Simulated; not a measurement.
Trial structure: TiCl2(CH3)2, start shape: square pyramidal with the centre at the apex.

```xyz
11

Ti     0.6703     0.6703     1.0410
Cl     3.1228     0.6703    -0.1026
Cl     0.6703     3.1228    -0.1026
C     -1.5389     0.6703     0.0109
H     -1.4344     0.6703    -1.0741
H     -2.0857    -0.2195     0.3227
H     -2.0857     1.5601     0.3227
C      0.6703    -1.5389     0.0109
H      0.6703    -2.3028     0.7883
H     -0.2195    -1.6515    -0.6085
H      1.5601    -1.6515    -0.6085
```
Charge 0, spin multiplicity 1.

Method: PBE0/def2-TZVP, restricted.

After 25 energy evaluations the energy has fallen by 125.9 kcal/mol and the intended bonds are there, in a shape that is tetrahedral. The end point (C2v): minimum.

Final distances Ti1–Cl2 2.195 Å, Ti1–Cl3 2.195 Å, Ti1–C4 2.037 Å, Ti1–C8 2.037 Å; angles at Ti1 104, 108, 108, 108, 108, 118°.

Bonds are judged by distance (1.2 times the sum of covalent radii, 1.32 for bridging hydrogen, 1.5 where pieces are held stiffly; atoms across a flat four-ring of two O, N, S or halogen bridges, and doubly bridged s-block atoms, are not joined).
